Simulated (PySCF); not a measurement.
Ge2H5, SMILES [GeH3][GeH2], multiplicity 2. Coordinates come from a TPSSh-D3(BJ)/def2-TZVP optimisation. The isomer is the one that the SMILES or the coordinates give; other isomers of the formula were not compared.

Computed equilibrium geometry at TPSSh-D3(BJ)/def2-TZVP (PySCF confirms it by a frequency run) as Cartesian coordinates in Å, and its point group:
point group Cs.
```xyz
7

Ge     1.2330     0.0472     0.0000
Ge    -1.1876    -0.0085     0.0000
H      1.8529    -0.6068    -1.2527
H      1.8529    -0.6068     1.2527
H     -1.7148     0.7120     1.2481
H     -1.7148     0.7120    -1.2481
H     -1.7315    -1.4486     0.0000
```
Charge 0, spin multiplicity 2.
